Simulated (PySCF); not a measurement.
Gas-phase reaction: B(CH₃)₃ + C₃H₄ (propyne) = BH + 6 CH₂

Energies from PySCF, thermal terms from the rigid-rotor harmonic-oscillator model, ideal gas at 1 bar. † marks an energy on the PBE0/def2-TZVP geometry and frequencies; other levels use their own. MP2 freezes the core. 6-31G* has spherical d functions here. Open shells (unrestricted): CH₂ (multiplicity 3); the rest are closed-shell singlets. B3LYP is the form with VWN-RPA correlation. Methyl groups turn as free rotors in B(CH₃)₃. MP2 isn't extrapolated to the basis-set limit; its ΔH°(298 K) is 2678.0 kJ in def2-SVP and 2748.0 kJ in def2-TZVPP. The harmonic model lacks anharmonicity and excited electronic states, which grow with temperature; levels with a mode under 35 cm⁻¹ are left out.

```csv
level,"ΔE electronic, kJ","ΔH°(298 K), kJ","ΔS°(298 K), J/K","ΔG°(600 K), kJ"
B3LYP/6-31G*,2823,2705,780,2230
BLYP/def2-TZVP†,2783,2666,779,2191
HF/6-31G*,1993,1864,786,1384
MP2/def2-TZVPP†,2865,2748,779,2273
PBE/def2-SVP,2912,2801,780,2326
PBE/def2-TZVP†,2875,2758,779,2283
LDA/def2-TZVP†,3280,3163,779,2689
ωB97M-V/def2-TZVP†,2860,2743,779,2268
ωB97X-V/def2-TZVP†,2895,2778,779,2303
```
ΔH° is lowest at HF/6-31G* and highest at LDA/def2-TZVP†. No reference value is set beside these.
